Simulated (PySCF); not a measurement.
H6O3SiSn, SMILES [OH][Sn]([OH])([OH])[SiH3].

The structure is a stationary point at PBE0-D3(BJ)/def2-SVP. The structure was generated by enumeration; whether it is a known compound was not checked. The def2 effective core potentials stand for the cores of Sn; spin–orbit coupling is left out. One conformer was computed; it need not be the lowest.

Vertical ionisation energy (IE) and electron affinity (EA) in eV. Rows of orbital energies are one-electron estimates. Where ΔSCF, EOM or ADC give a negative EA the extra electron is unbound and the value depends on the basis.

```csv
level,IE,EA
"−ε(HOMO), −ε(LUMO), r2SCAN/def2-TZVP (PySCF)",7.01,1.69
"−ε(HOMO), −ε(LUMO), PBE/def2-TZVP (PySCF)",[?],[?]
```

**Question.** Some entries are withheld; supply them. (The exact figures need the calculation; the answer reports its results.)

**Answer.** 
- −ε(HOMO), −ε(LUMO), PBE/def2-TZVP (PySCF), IE: 6.68
- −ε(HOMO), −ε(LUMO), PBE/def2-TZVP (PySCF), EA: 2.00
